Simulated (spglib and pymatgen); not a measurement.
# CeSbAu: a form to analyse

```yaml
crystal:
  lattice:
    - [4.71786, 0.00000, 0.00000]
    - [-2.35893, 4.08579, 0.00000]
    - [0.00000, 0.00000, 7.98029]
  atoms:
    - { symbol: Ce, position: [0.00000, 0.00000, 0.00000] }
    - { symbol: Ce, position: [0.00000, 0.00000, 0.50000] }
    - { symbol: Sb, position: [0.66667, 0.33333, 0.25000] }
    - { symbol: Sb, position: [0.33333, 0.66667, 0.75000] }
    - { symbol: Au, position: [0.66667, 0.33333, 0.75000] }
    - { symbol: Au, position: [0.33333, 0.66667, 0.25000] }
```

Q: Give the reciprocal lattice vectors (with 2π) and the volume of the Brillouin zone.

A: rows in 1/Å:
```
1.3318  0.7689  0.0000
0.0000  1.5378  0.0000
0.0000  0.0000  0.7873
```

Zone volume 1.613 Å⁻³.

Q: Reduce the Γ-centred 8×8×4 Monkhorst–Pack mesh by symmetry and time reversal: how many points are left?

A: 30 of 256.

Q: Give a standard band path and its points in this reciprocal basis.

A: Several could match; the one computed here: the path of Hinuma et al. (seekpath, lattice type hP2): Γ–M, M–K, K–Γ, Γ–A, A–L, L–H, H–A, L–M, H–K.

```tsv
point	k1	k2	k3
Γ	0.0000	0.0000	0.0000
M	0.5000	0.0000	0.0000
K	0.3333	0.3333	0.0000
A	0.0000	0.0000	0.5000
L	0.5000	0.0000	0.5000
H	0.3333	0.3333	0.5000
```

Structure: Materials Project mp-1018676, relaxed with DFT. Analysis: spglib and pymatgen, 0.01 Å.
